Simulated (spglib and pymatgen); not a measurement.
## LaAgSb$_{2}$ in P4/nmm

Space group P4/nmm, origin choice 1 (No. 129); a = 4.403 Å, b = 4.403 Å, c = 11.067 Å, α = 90.00°, β = 90.00°, γ = 90.00°

```csv
atom,site,symmetry,x,y,z
La,2c,4mm,0.0000,0.5000,0.2630
Ag,2a,-4m2,0.0000,0.0000,0.0000
Sb,2c,4mm,0.5000,0.0000,0.1667
Sb,2b,-4m2,0.5000,0.5000,0.5000
```

Task: Describe the stacking of atomic layers parallel to (001) and the surface mesh of an ideal cut.

Result: Surface mesh 4.403 Å × 4.403 Å, angle 90.0°, area 19.39 Å². The stacking repeats (up to a lateral shift) every 11.067 Å. Layers (atoms within 0.1 Å grouped), per mesh:

```tsv
layer	height (Å)	atoms	gap to next (Å)
1	0.00	Sb2	2.62
2	2.62	La	1.07
3	3.69	Sb	1.84
4	5.53	Ag2	1.84
5	7.38	Sb	1.07
6	8.44	La	2.62
```

Coordinates from mp-20271 of the Materials Project (computed, not measured). Analysis: spglib and pymatgen, 0.01 Å.
